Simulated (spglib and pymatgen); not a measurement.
NdNiAs: one structure

```
NdNiAs
1.0
    4.09563     0.00000     0.00000
   -2.04782     3.54692     0.00000
    0.00000     0.00000     4.06657
Nd Ni As
1 1 1
Cartesian
  2.04782   1.18231   2.03328
  0.00000   2.36461   0.00000
  0.00000   0.00000   0.00000
```

**Question.** Compute the reciprocal basis b1, b2, b3 (a_i·b_j = 2π δ_ij).

**Answer.** rows in 1/Å:
```
1.5341  0.8857  0.0000
0.0000  1.7714  0.0000
0.0000  0.0000  1.5451
```

Zone volume 4.199 Å⁻³.

**Question.** Reduce the Γ-centred 12×12×11 Monkhorst–Pack mesh by symmetry and time reversal: how many points are left?

**Answer.** 114 of 1584.

**Question.** Give a standard band path and its points in this reciprocal basis.

**Answer.** One answer among several that fit: the path of Hinuma et al. (seekpath, lattice type hP2): Γ–M, M–K, K–Γ, Γ–A, A–L, L–H, H–A, L–M, H–K.

```json
[
 {"point": "Γ", "k1": "0.0000", "k2": "0.0000", "k3": "0.0000"},
 {"point": "M", "k1": "0.5000", "k2": "0.0000", "k3": "0.0000"},
 {"point": "K", "k1": "0.3333", "k2": "0.3333", "k3": "0.0000"},
 {"point": "A", "k1": "0.0000", "k2": "0.0000", "k3": "0.5000"},
 {"point": "L", "k1": "0.5000", "k2": "0.0000", "k3": "0.5000"},
 {"point": "H", "k1": "0.3333", "k2": "0.3333", "k3": "0.5000"}
]
```

Structure: Materials Project mp-1206685, relaxed with DFT. Analysis: spglib and pymatgen, 0.01 Å.
